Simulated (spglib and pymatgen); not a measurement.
Space group P6₃/mmc (No. 194); a = b = 6.0380 Å, c = 9.5229 Å, α = β = 90.00°, γ = 120.00°

```csv
atom,site,symmetry,x,y,z
Ca,4f,3m.,0.3333,0.6667,0.0602
Cd,2a,-3m.,0.0000,0.0000,0.0000
Cd,6h,mm2,0.3414,0.1707,0.2500
```

### Question
List all atoms of the conventional cell.

### Answer
12 atoms, in fractional coordinates:

```
atom       x       y       z
----  ------  ------  ------
Ca    0.3333  0.6667  0.0602
Ca    0.3333  0.6667  0.4398
Ca    0.6667  0.3333  0.5602
Ca    0.6667  0.3333  0.9398
Cd    0.0000  0.0000  0.0000
Cd    0.0000  0.0000  0.5000
Cd    0.1707  0.3414  0.7500
Cd    0.1707  0.8293  0.7500
Cd    0.3414  0.1707  0.2500
Cd    0.6586  0.8293  0.7500
Cd    0.8293  0.1707  0.2500
Cd    0.8293  0.6586  0.2500
```

Coordinates from mp-1078 of the Materials Project (computed, not measured). Analysis: spglib and pymatgen, 0.01 Å.
